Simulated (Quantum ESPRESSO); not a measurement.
```cif
data_AgScSe2
_chemical_formula_sum 'Sc1 Se2 Ag1'
_space_group_name_H-M_alt 'P-3m1'
_space_group_IT_number 164
_space_group_name_Hall '-P 3 2"'
_cell_length_a 3.79854
_cell_length_b 3.79854
_cell_length_c 6.35854
_cell_angle_alpha 90.000
_cell_angle_beta 90.000
_cell_angle_gamma 120.000
loop_
_atom_site_label
_atom_site_type_symbol
_atom_site_symmetry_multiplicity
_atom_site_Wyckoff_symbol
_atom_site_fract_x
_atom_site_fract_y
_atom_site_fract_z
_atom_site_occupancy
Sc1 Sc 1 a 0.00000 0.00000 0.00000 1
Se1 Se 2 d 0.33333 0.66667 0.23943 1
Ag1 Ag 1 b 0.00000 0.00000 0.50000 1
```

The PBEsol cell relaxed from Materials Project entry mp-12908 was given an isotropic strain of -1.5 % on all lattice vectors, and the atoms were relaxed again.

Task: What does norm-conserving PBEsol (Quantum ESPRESSO, 86 Ry, no spin-orbit coupling) give for the electronic structure near the Fermi level?

Result: The PBEsol gap is indirect, 0.25 eV, from A to L; the smallest direct gap is 0.82 eV. Spin-orbit splittings are left out.

The structure is a Materials Project entry; no match was found in the copy of COD used, and its stability was not checked.
